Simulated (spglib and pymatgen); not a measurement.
```cif
data_Ag12Cs4Ho8Te20
_chemical_formula_sum 'Cs4 Ho8 Ag12 Te20'
_space_group_name_H-M_alt 'Cmcm'
_space_group_IT_number 63
_space_group_name_Hall '-C 2c 2'
_cell_length_a 4.67106
_cell_length_b 16.40710
_cell_length_c 18.63810
_cell_angle_alpha 90.000
_cell_angle_beta 90.000
_cell_angle_gamma 90.000
loop_
_space_group_symop_operation_xyz
  'x, y, z'
  '-x, -y, -z'
  '-x, -y, z+1/2'
  'x, y, -z+1/2'
  'x, -y, -z'
  '-x, y, z'
  '-x, y, -z+1/2'
  'x, -y, z+1/2'
  'x+1/2, y+1/2, z'
  '-x+1/2, -y+1/2, -z'
  '-x+1/2, -y+1/2, z+1/2'
  'x+1/2, y+1/2, -z+1/2'
  'x+1/2, -y+1/2, -z'
  '-x+1/2, y+1/2, z'
  '-x+1/2, y+1/2, -z+1/2'
  'x+1/2, -y+1/2, z+1/2'
loop_
_atom_site_label
_atom_site_type_symbol
_atom_site_symmetry_multiplicity
_atom_site_Wyckoff_symbol
_atom_site_fract_x
_atom_site_fract_y
_atom_site_fract_z
_atom_site_occupancy
Cs1 Cs 4 c 0.00000 0.55797 0.25000 1
Ho1 Ho 8 f 0.00000 0.30703 0.09452 1
Ag1 Ag 4 c 0.00000 0.15864 0.75000 1
Ag2 Ag 8 f 0.00000 0.08186 0.03705 1
Te1 Te 8 f 0.00000 0.06816 0.61719 1
Te2 Te 8 f 0.00000 0.68127 0.06948 1
Te3 Te 4 c 0.00000 0.24503 0.25000 1
```

Question: Describe the stacking of atomic layers parallel to (010) and the surface mesh of an ideal cut.

Answer: Surface mesh 4.671 Å × 18.638 Å, angle 90.0°, area 87.06 Å². The stacking repeats (up to a lateral shift) every 8.204 Å. Layers (atoms within 0.1 Å grouped), per mesh:

| layer | height (Å) | atoms | gap to next (Å) |
|---|---|---|---|
| 1 | 0.00 | Cs | 0.17 |
| 2 | 0.17 | Te2 | 0.22 |
| 3 | 0.39 | Ag2 | 1.26 |
| 4 | 1.65 | Ag | 0.37 |
| 5 | 2.02 | Te2 | 0.19 |
| 6 | 2.21 | Ho2 | 0.85 |
| 7 | 3.07 | Te | 0.16 |
| 8 | 3.23 | Te | 0.85 |
| 9 | 4.09 | Ho2 | 0.19 |
| 10 | 4.28 | Te2 | 0.37 |
| 11 | 4.65 | Ag | 1.26 |
| 12 | 5.91 | Ag2 | 0.22 |
| 13 | 6.13 | Te2 | 0.17 |
| 14 | 6.30 | Cs | 1.90 |

Structure: Materials Project mp-1190472, relaxed with DFT. Worked out with spglib and pymatgen to 0.01 Å.
